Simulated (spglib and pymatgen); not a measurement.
Consider the following.

```cif
data_Cl4Pd2
_chemical_formula_sum 'Pd2 Cl4'
_space_group_name_H-M_alt 'P 1'
_space_group_IT_number 1
_cell_length_a 4.37032
_cell_length_b 3.42022
_cell_length_c 11.87523
_cell_angle_alpha 90.000
_cell_angle_beta 93.162
_cell_angle_gamma 90.000
loop_
_space_group_symop_operation_xyz
  'x, y, z'
loop_
_atom_site_label
_atom_site_type_symbol
_atom_site_fract_x
_atom_site_fract_y
_atom_site_fract_z
_atom_site_occupancy
Pd1 Pd 0.00000 0.50000 0.00000 1
Pd2 Pd 0.50000 0.00000 0.50000 1
Cl1 Cl 0.44295 0.50000 0.36722 1
Cl2 Cl 0.55705 0.50000 0.63278 1
Cl3 Cl 0.13366 0.00000 0.87861 1
Cl4 Cl 0.86634 0.00000 0.12139 1
```

Question: What is the symmetry of this crystal? Give space group, standard cell and sites.

Answer: Monoclinic, point group 2/m, Pearson symbol mP6; the primitive cell holds 6 atoms. Sites, in one of the equivalent choices of origin:

Space group P2/m (No. 10); a = 4.370 Å, b = 3.420 Å, c = 11.875 Å, α = γ = 90.00°, β = 93.16°

```json
[
 {"atom": "Pd", "site": "1b", "symmetry": "2/m", "x": "0.0000", "y": "0.5000", "z": "0.0000"},
 {"atom": "Pd", "site": "1g", "symmetry": "2/m", "x": "0.5000", "y": "0.0000", "z": "0.5000"},
 {"atom": "Cl", "site": "2n", "symmetry": "m", "x": "0.4430", "y": "0.5000", "z": "0.3672"},
 {"atom": "Cl", "site": "2m", "symmetry": "m", "x": "0.8663", "y": "0.0000", "z": "0.1214"}
]
```

Structure: Materials Project mp-1018888, relaxed with DFT. (spglib and pymatgen; tolerance 0.01 Å.)
